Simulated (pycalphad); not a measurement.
An equivalent pycalphad script:

```python
from pycalphad import Database, equilibrium, calculate, variables as v
import numpy as np
db = Database('COST507.tdb')
comps = ['AL', 'W', 'VA']
phases = ['AL12W', 'AL2W', 'AL4W', 'AL5W', 'AL77W23', 'AL7W3', 'BCC_A2', 'FCC_A1', 'LIQUID']
eq = equilibrium(db, comps, phases, {v.X('W'): 0.1408, v.T: np.arange(1850, 499, -75), v.P: 101325, v.N: 1}, output=['HM', 'SM'])
```

Source of the numbers: pycalphad with the COST 507 light-alloy database (1999); pressure 1 atm. The data set is of 1999 and partly superseded. Phase fractions are per mole of atoms. Kinetics are ignored, which matters at the lower temperatures.

Results at three of the temperatures:

```
T = 1700.00 K, P = 101325 Pa, N = 1 mol of atoms
G = -102048 J/mol, H = 50890 J/mol, S = 89.96 J/(mol K)  (SER reference)
chemical potentials (J/mol): Al -102094, W -101767
phase             fraction      x(Al)       x(W)
LIQUID              1.0000     0.8592     0.1408
```

```
T = 1175.00 K, P = 101325 Pa, N = 1 mol of atoms
G = -61111 J/mol, H = 20688 J/mol, S = 69.62 J/(mol K)  (SER reference)
chemical potentials (J/mol): Al -56049, W -91999
phase             fraction      x(Al)       x(W)
AL4W                0.6993     0.8000     0.2000
LIQUID              0.3007     0.9969     0.0031
```

```
T = 800.00 K, P = 101325 Pa, N = 1 mol of atoms
G = -37966 J/mol, H = 5364 J/mol, S = 54.16 J/(mol K)  (SER reference)
chemical potentials (J/mol): Al -30614, W -82829
phase             fraction      x(Al)       x(W)
AL5W                0.7118     0.8333     0.1667
AL12W               0.2882     0.9231     0.0769
```

Changes of the phase set, refined by bisection:

```
T (K)         phases above      phases below
--------  ----------------  ----------------
1620.8              liquid  AL77W23 + liquid
1604.1    AL77W23 + liquid     AL4W + liquid
1150 ± 1     AL4W + liquid     AL5W + liquid
969.4        AL5W + liquid      AL12W + AL5W
```

Database names, with the compositions (at.%) that they take in these runs: AL4W: Al 80 W 20; AL5W: Al 83 W 17; AL12W: Al 92 W 8.
